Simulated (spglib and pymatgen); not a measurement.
# Rb$_{2}$Te$_{5}$: one structure

```cif
data_Rb4Te10
_chemical_formula_sum 'Rb4 Te10'
_space_group_name_H-M_alt 'C2/m'
_space_group_IT_number 12
_space_group_name_Hall '-C 2y'
_cell_length_a 11.73598
_cell_length_b 9.27244
_cell_length_c 5.80868
_cell_angle_alpha 90.000
_cell_angle_beta 116.964
_cell_angle_gamma 90.000
loop_
_space_group_symop_operation_xyz
  'x, y, z'
  '-x, -y, -z'
  '-x, y, -z'
  'x, -y, z'
  'x+1/2, y+1/2, z'
  '-x+1/2, -y+1/2, -z'
  '-x+1/2, y+1/2, -z'
  'x+1/2, -y+1/2, z'
loop_
_atom_site_label
_atom_site_type_symbol
_atom_site_symmetry_multiplicity
_atom_site_Wyckoff_symbol
_atom_site_fract_x
_atom_site_fract_y
_atom_site_fract_z
_atom_site_occupancy
Rb1 Rb 4 i 0.31837 0.00000 0.64140 1
Te1 Te 2 a 0.00000 0.00000 0.00000 1
Te2 Te 8 j 0.40774 0.26234 0.24104 1
```

Problem. List the strongest reflections for Fe Kα radiation (λ = 1.93735 Å).

Solution. Simulated powder pattern, Fe Kα, λ = 1.93735 Å (kinematic, ideal powder, no thermal factors, no anomalous dispersion; the 30 strongest lines at most, above 1 %, up to 2θ = 90°):

```
2θ (°)  d (Å)  I/Imax (%)          hkl
------  -----  ----------  -----------
16.05   6.939         7.2        (110)
21.35   5.230          12        (200)
22.45   4.977         5.0     (-2 0 1)
24.12   4.636         7.5        (020)
30.73   3.656          22        (111)
32.43   3.469         6.8        (220)
33.18   3.392         100     (-2 2 1)
34.53   3.264          14        (310)
37.01   3.052          22        (201)
38.62   2.929         8.7     (-4 0 1)
41.94   2.707         6.7     (-1 1 2)
43.95   2.589         7.1        (002)
44.67   2.549          11        (221)
45.82   2.488          14     (-4 0 2)
46.06   2.476          11     (-4 2 1)
46.39   2.459         5.1     (-2 2 2)
49.40   2.318          18        (040)
49.52   2.313         6.0        (330)
50.34   2.278          11        (420)
50.47   2.272         4.5     (-5 1 1)
50.76   2.260          19        (022)
55.31   2.087         7.0     (-1 3 2)
58.00   1.998         7.4        (401)
63.30   1.846         8.7        (241)
64.00   1.828         5.2        (222)
66.90   1.757         5.8     (-6 2 2)
69.65   1.696         7.7     (-4 4 2)
72.83   1.632          11        (620)
79.59   1.513         6.1  (441)+(332)
82.04   1.476         7.3     (-2 6 1)
```

Structure: Materials Project mp-31002, relaxed with DFT. By spglib and pymatgen, symprec 0.01 Å.
